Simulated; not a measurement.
One start relaxed at several levels (unnamed code in def2-TZVP; PBE unrestricted, r2SCAN unrestricted, B3LYP (VWN5) unrestricted, PBE0 unrestricted): [C4H9Si]+, multiplicity 1.

```xyz
14

C      2.4089    -0.6198    -0.1096
C      1.5164     0.3825    -0.0938
Si    -0.3095     0.1500     0.0336
C     -1.3690     1.6798     0.4887
C     -1.1281    -1.4448    -0.3763
H      2.1146    -1.6310    -0.1060
H      3.4688    -0.4128    -0.2018
H      1.9184     1.3827    -0.1228
H     -2.0726     1.9294    -0.2406
H     -1.8552     1.4556     1.4322
H     -0.7373     2.5650     0.7023
H     -1.1580    -2.1200     0.4785
H     -0.6268    -1.9965    -1.1804
H     -2.1706    -1.3201    -0.7041
```
Charge +1, spin multiplicity 1.

Bonds are judged by distance (1.2 times the sum of covalent radii, 1.32 for bridging hydrogen, 1.5 where pieces are held stiffly; atoms across a flat four-ring of two O, N, S or halogen bridges, and doubly bridged s-block atoms, are not joined).

```json
[
 {"level": "PBE", "first stationary point": "minimum", "lowering from it (kcal/mol)": "0.0", "final structure": "same bonds", "point group": "C1", "C–C bonds (Å)": "1.352", "C–Si bonds (Å)": "1.815 to 1.838", "C–H bonds (Å)": "1.093 to 1.106", "lowest mode (cm⁻¹)": "36", "rough cost (core-s, shared machine)": "800"},
 {"level": "r2SCAN", "first stationary point": "minimum", "lowering from it (kcal/mol)": "0.0", "final structure": "same bonds", "point group": "C1", "C–C bonds (Å)": "1.346", "C–Si bonds (Å)": "1.803 to 1.825", "C–H bonds (Å)": "1.086 to 1.100", "lowest mode (cm⁻¹)": "39", "rough cost (core-s, shared machine)": "1000"},
 {"level": "B3LYP (VWN5)", "first stationary point": "minimum", "lowering from it (kcal/mol)": "0.0", "final structure": "same bonds", "point group": "C1", "C–C bonds (Å)": "1.345", "C–Si bonds (Å)": "1.807 to 1.834", "C–H bonds (Å)": "1.084 to 1.098", "lowest mode (cm⁻¹)": "43", "rough cost (core-s, shared machine)": "1000"},
 {"level": "PBE0", "first stationary point": "minimum", "lowering from it (kcal/mol)": "0.0", "final structure": "same bonds", "point group": "C1", "C–C bonds (Å)": "(withheld)", "C–Si bonds (Å)": "(withheld)", "C–H bonds (Å)": "(withheld)", "lowest mode (cm⁻¹)": "44", "rough cost (core-s, shared machine)": "1000"}
]
```

### Question
Estimate the withheld PBE0 entries.

### Answer

- PBE0, C–C bonds (Å): 1.342
- PBE0, C–Si bonds (Å): 1.802 to 1.826
- PBE0, C–H bonds (Å): 1.086 to 1.099

No other multiplicity that converged ends lower. At the end point <S²> = 0.00.
